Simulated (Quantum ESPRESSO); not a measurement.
A self-consistent single point of BN (P3m1, 4 atoms in the cell) with Quantum ESPRESSO.

Computed with PBE, PseudoDojo standard norm-conserving (PBE) pseudopotentials (plane waves; Quantum ESPRESSO 7.5).

```yaml
crystal:
  lattice:
    - [2.53725, 0.00000, 0.00000]
    - [-1.26862, 2.19732, 0.00000]
    - [0.00000, 0.00000, 4.19890]
  atoms:
    - { symbol: B, position: [0.66667, 0.33333, 0.51191] }
    - { symbol: B, position: [0.33333, 0.66667, 0.00000] }
    - { symbol: N, position: [0.66667, 0.33333, 0.87500] }
    - { symbol: N, position: [0.33333, 0.66667, 0.37500] }
```

Reference input (self-consistent single point, DFT, PBE, plane waves, PseudoDojo standard norm-conserving (PBE) pseudopotentials): ecutwfc = 85 Ry; occupations = smearing; smearing = fd; degauss = 0.0036749 Ry; potentials = {B: B.upf, N: N.upf}; K_POINTS = automatic 11 11 6 0 0 0; conv_thr = 1e-09 Ry. This run's input differs from it in these lines:

```diff
@@ -18,2 +18,3 @@
  degauss = 0.0036749
+ nbnd = 8
 /
```

Output, abridged:

```
     Self-consistent Calculation

     iteration #  1     ecut=    85.00 Ry     beta= 0.70

 %%%%%%%%%%%%%%%%%%%%%%%%%%%%%%%%%%%%%%%%%%%%%%%%%%%%%%%%%%%%%%%%%%%%%%%%%%%%%%
     Error in routine efermig (1):
     internal error, cannot bracket Ef
 %%%%%%%%%%%%%%%%%%%%%%%%%%%%%%%%%%%%%%%%%%%%%%%%%%%%%%%%%%%%%%%%%%%%%%%%%%%%%%

     stopping ...
```

The program stopped with an error at about iteration 1. 

The starting cell has typed, rounded lattice constants, without a prior relaxation at this level. Its lattice was rescaled by up to half a per cent. One atom was moved a little off its site on purpose.
